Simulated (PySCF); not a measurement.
Gas-phase reaction: 6 CH₃CF₃ ⇌ CH₂CF₂ + 4 CH₂FCF₃ + 2 CH₄

Method: PySCF energies (xtb for GFN2) plus ideal-gas RRHO corrections (1 bar). † marks an energy on the PBE0/def2-TZVP geometry and frequencies; other levels use their own. CCSD(T) freezes the core. All species are closed-shell singlets. CCSD(T) isn't extrapolated to the basis-set limit; its ΔH°(298 K) is 414.4 kJ in def2-SVP and 382.6 kJ in def2-TZVPP. The harmonic model lacks anharmonicity and excited electronic states, which grow with temperature; levels with a mode under 35 cm⁻¹ are left out. Internal rotation in CH₃CF₃, CH₂FCF₃ is treated as a harmonic vibration of one conformer, which makes the entropy rough.

| level | ΔE electronic, kJ | ΔH°(298 K), kJ | ΔS°(298 K), J/K | ΔG°(1200 K), kJ |
|---|---|---|---|---|
| BLYP/def2-TZVP† | 331 | 323 | 184 | 110 |
| CCSD(T)/def2-SVP† | 422 | 414 | 184 | 201 |
| CCSD(T)/def2-TZVPP† | 390 | 383 | 184 | 169 |
| GFN2-xTB | 371 | 363 | 184 | 151 |
| PBE/def2-SVP | 412 | 404 | 188 | 186 |
| LDA/def2-TZVP† | 439 | 431 | 184 | 218 |
| ωB97X-V/def2-TZVP† | 401 | 393 | 184 | 180 |
ΔH° is lowest at BLYP/def2-TZVP† and highest at LDA/def2-TZVP†. No reference value is set beside these.
